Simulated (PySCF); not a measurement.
Gas-phase reaction: 3 C₂HF + 4 H₂ ⇌ 3 HF + 2 C₃H₄ (propyne)

Method: PySCF energies plus ideal-gas RRHO corrections (1 bar). The comparison is the NASA 1993 polynomial table, which mixes measured and estimated data. After a fit of one offset per element over all species, the range-separated, M06-2X, PBE0/def2-QZVP and CCSD(T)/def2-TZVPP enthalpies, where run, lie to one side of the table for C₂HF (-20 kJ/mol): a fault of the table's entry, another state or a shared error of the levels is possible; this was not checked at source. † marks an energy on the PBE0/def2-TZVP geometry and frequencies; other levels use their own. MP2 freezes the core. 6-31G* has spherical d functions here. All species are closed-shell singlets. For this reaction the table lies outside the span of B3LYP, CCSD(T), M06-2X, MP2, PBE0, r2SCAN, ωB97M-V, ωB97X-V in their largest bases here; which side is off was not settled. MP2 isn't extrapolated to the basis-set limit; its ΔH°(298 K) is -724.9 kJ in def2-SVP and -777.4 kJ in def2-TZVPP. The harmonic model lacks anharmonicity and excited electronic states, which grow with temperature; levels with a mode under 35 cm⁻¹ are left out. The table's entry may be an old estimate for C₂HF (not checked at source).

```tsv
level	ΔH°(298 K), kJ	minus table	ΔG°(800 K), kJ
table	-825.2	-	-649.7
HF/6-31G*	-692.3	132.9	-525.6
HF/def2-TZVP†	-746.7	78.5	-575.7
M06-2X/def2-TZVP†	-705.1	120.1	-534.1
MP2/def2-TZVPP†	-777.4	47.8	-606.4
PBE/def2-SVP	-632.1	193.1	-458.8
PBE0/def2-SVP†	-711.6	113.6	-540.6
PBE0/def2-TZVP	-750.8	74.4	-579.8
```
